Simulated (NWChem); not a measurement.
System: C2H4Cl2Si; SMILES C=C(Cl)[SiH2]Cl

```xyz
9

C     -1.4775    -1.6186    -0.6906
C     -0.4803    -0.9551    -0.0981
Cl     1.0986    -1.6741     0.0645
Si    -0.6479     0.7639     0.6298
Cl     0.5861     2.0809    -0.3764
H     -2.4606    -1.1498    -0.7904
H     -1.3487    -2.6296    -1.0885
H     -2.0607     1.2044     0.4672
H     -0.2382     0.7540     2.0590
```
Atoms are numbered in this order, from 1.

Program: NWChem. All runs use the structure optimised with PBE0/def2-SVP. Level: PBE0/def2-SVP with SMD (1 M gas to 1 M solution), gas-phase geometry. Reactions with the solvent are ignored.

For solvent water:

```yaml
solvation free energy (kcal/mol): 0.9
cavity-dispersion-structure term (kcal/mol): 3.7
dipole in solution (D): 3.08
```

Task: Estimate the same quantities for solvent toluene.

Result: 
| Quantity | Value |
|---|---|
| solvation free energy (kcal/mol) | -3.4 |
| cavity-dispersion-structure term (kcal/mol) | -1.9 |
| dipole in solution (D) | 2.64 |
